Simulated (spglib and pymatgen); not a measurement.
F₂: monoclinic, a = 5.3010 Å, b = 3.0346 Å, c = 7.0473 Å, α = 90.00°, β = 107.37°, γ = 90.00°.

### Question
Compute d for (032) and (0 2 -1) and their interplanar angle.

### Answer
d(032) = 0.969 Å, d(0 2 -1) = 1.480 Å, angle between normals 29.5°; both lie in the zone [-1 0 0].

### Question
Compute d for (3 0 -2) and (0 1 -1) and their interplanar angle.

### Answer
d(3 0 -2) = 1.728 Å, d(0 1 -1) = 2.766 Å, angle between normals 85.1°; both lie in the zone [233].

### Question
Give the spacings of the planes (122) and (321) and the angle between them.

### Answer
d(122) = 1.294 Å, d(321) = 1.078 Å, angle between normals 23.5°; both lie in the zone [-2 5 -4].

Structure: Materials Project mp-561367, relaxed with DFT. Worked out with spglib and pymatgen to 0.01 Å.
